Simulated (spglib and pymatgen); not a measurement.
## H4NF structure problem

Space group R3c, hexagonal axes (No. 161); a = 8.4289 Å, b = 8.4289 Å, c = 16.0630 Å, α = 90.00°, β = 90.00°, γ = 120.00°

| atom | site | symmetry | x | y | z |
|---|---|---|---|---|---|
| H | 6a | 3. | 0.0000 | 0.0000 | 0.3061 |
| H | 18b | 1 | 0.1282 | 0.0927 | 0.2176 |
| H | 18b | 1 | 0.1320 | 0.3573 | 0.0155 |
| H | 18b | 1 | 0.3802 | 0.0576 | 0.1623 |
| H | 18b | 1 | 0.0374 | 0.1855 | 0.4729 |
| H | 18b | 1 | 0.2271 | 0.2521 | 0.0729 |
| N | 6a | 3. | 0.0000 | 0.0000 | 0.2418 |
| N | 18b | 1 | 0.2120 | 0.2954 | 0.0140 |
| F | 6a | 3. | 0.0000 | 0.0000 | 0.4183 |
| F | 18b | 1 | 0.3084 | 0.2160 | 0.1597 |

Question: List the spots of the zero-order Laue zone for the beam along [1 -1 0].

Answer: one of each Friedel pair, out to 0.61 1/Å (kinematic intensities, thin crystal, no double diffraction; above 0.5 % of the strongest):

```csv
hkl,g (1/Å),d (Å),I (%)
113,0.302,3.312,5.6
1 1 -3,0.302,3.312,5.6
006,0.374,2.677,100
116,0.443,2.260,66
1 1 -6,0.443,2.260,66
220,0.475,2.107,58
226,0.604,1.656,0.9
2 2 -6,0.604,1.656,0.9
119,0.608,1.643,1.7
1 1 -9,0.608,1.643,1.7
```

Coordinates from mp-730190 of the Materials Project (computed, not measured). Worked out with spglib and pymatgen to 0.01 Å.
